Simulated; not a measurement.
Worked example: self-consistent single point of a (001) slab of Sc (cut from a parent of space group no. 194; 4 atoms in the cell) in the unnamed code.

Method: PBE (plane waves, PAW; the unnamed code).

The change in words: vacuum of 6 angstrom (first run: 14 Å). Reference geometry:
```yaml
crystal:
  lattice:
    - [3.31993, 0.00000, 0.00000]
    - [-1.65996, 2.87514, 0.00000]
    - [0.00000, 0.00000, 21.92872]
  atoms:
    - { symbol: Sc, position: [0.66667, 0.33333, 0.43974] }
    - { symbol: Sc, position: [0.33333, 0.66667, 0.31922] }
    - { symbol: Sc, position: [0.66667, 0.33333, 0.68078] }
    - { symbol: Sc, position: [0.33333, 0.66667, 0.56026] }
```

Reference input (self-consistent single point, DFT, PBE, plane waves, default PAW files): basis.ecutwfc = 420 eV; kpoints.mp_grid.grid = 10 10 1; hamiltonian.xc = pbe; hamiltonian.pseudopotentials = {kind: paw} (the program's default PAW files); scf.occupations.method = fermi_dirac; scf.occupations.width = 0.1 eV. This run's input differs from it in these lines:

Input for the unnamed code:
```diff
@@ -5,8 +5,8 @@
     - [-1.65996500, 2.87514400, 0.00000000]
-    - [0.00000000, 0.00000000, 21.92871600]
+    - [0.00000000, 0.00000000, 13.92872200]
   atoms:
-    - { symbol: Sc, position: [0.66666700, 0.33333300, 0.43973900] }
-    - { symbol: Sc, position: [0.33333300, 0.66666700, 0.31921600] }
-    - { symbol: Sc, position: [0.66666700, 0.33333300, 0.68078400] }
-    - { symbol: Sc, position: [0.33333300, 0.66666700, 0.56026100] }
+    - { symbol: Sc, position: [0.66666700, 0.33333300, 0.40512800] }
+    - { symbol: Sc, position: [0.33333300, 0.66666700, 0.21538200] }
+    - { symbol: Sc, position: [0.66666700, 0.33333300, 0.78461800] }
+    - { symbol: Sc, position: [0.33333300, 0.66666700, 0.59487200] }
 basis:
```

Output, abridged:

```
SCF iter   1: F=—  HF=-8541.943850 eV  |F-HF|=—  |Δ(HF+E_count)|=         —  Δρ=3.82e-3  dr2=5.29e-2  ethr=1.77e-3  ⟨swp⟩=4.1  Hψ=3370  notcnv=0
all-band conjugate gradients solve this SCF's bands
automatic band count: the SCF goes on with 32 bands, as 27 were too few: the levels above may hold too much charge
preconditioner: auto → LDOS
SCF iter   2: F=—  HF=-8541.942536 eV  |F-HF|=—  |Δ(HF+E_count)|=   1.31e-3  Δρ=1.83e-3  dr2=1.35e-2  ethr=1.20e-4  ⟨swp⟩=2.1  Hψ=704  notcnv=0
   [... lines left out ...]
SCF iter   5: F=—  HF=-8541.943781 eV  |F-HF|=—  |Δ(HF+E_count)|=   1.30e-4  Δρ=1.51e-4  dr2=6.57e-5  ethr=3.55e-6  ⟨swp⟩=1.4  Hψ=554  notcnv=0
SCF iter   6: F=—  HF=-8541.943799 eV  |F-HF|=—  |Δ(HF+E_count)|=   1.77e-5  Δρ=8.16e-5  dr2=1.41e-5  ethr=1.49e-7  ⟨swp⟩=2.4  Hψ=707  notcnv=0
SCF iter   7: F=—  HF=-8541.943797 eV  |F-HF|=—  |Δ(HF+E_count)|=   1.38e-6  Δρ=1.52e-5  dr2=3.32e-7  ethr=3.21e-8  ⟨swp⟩=2.0  Hψ=700  notcnv=0
SCF iter   8: F=-8541.943797 eV  HF=-8541.943798 eV  |F-HF|=7.36e-8  |Δ(HF+E_count)|=   2.74e-7  Δρ=4.03e-6  dr2=9.49e-8  ethr=2.27e-10  ⟨swp⟩=6.3  Hψ=1541  notcnv=0
SCF 1 converged in 8 iterations: F = -8541.943797 eV  dr2 = 9.49e-8
Free energy (F): -8541.943797 eV
Internal energy: -8541.650796 eV  (E = F + TS)
E sigma→0 (E₀):  -8541.797297 eV
Entropy (-TS):   -0.293001 eV (-73.250 meV/atom)
Fermi energy:    6.154160 eV
--- Forces (eV/Å), atoms counted from 1 ---
  atom   1  Sc     0.00000000    -0.00000000    -0.24031932
  atom   2  Sc     0.00000000     0.00000000     0.14754547
  atom   3  Sc    -0.00000000    -0.00000000    -0.14754547
  atom   4  Sc     0.00000000     0.00000000     0.24031932
--- Stress (GPa, compression-positive) ---
       -1.553407      -0.000000       0.000000
       -0.000000      -1.553407      -0.000000
        0.000000      -0.000000      -2.625171
  P = ⅓ Tr σ = -1.9107 GPa (-19.107 kbar)
  The stress holds the Pulay correction. Without it, at fixed plane waves, as pw.x and ABINIT print it: P = -1.9289 GPa
```

The run converged in 8 iterations. Against the reference run the free energy drops by 21.3 meV/atom and the largest force goes from 0.269 to 0.240 eV/Å.

The starting cell has typed, rounded lattice constants, without a prior relaxation at this level. The slab is cut from that crystal, and its faces are unrelaxed. Its lattice was rescaled by up to half a per cent.
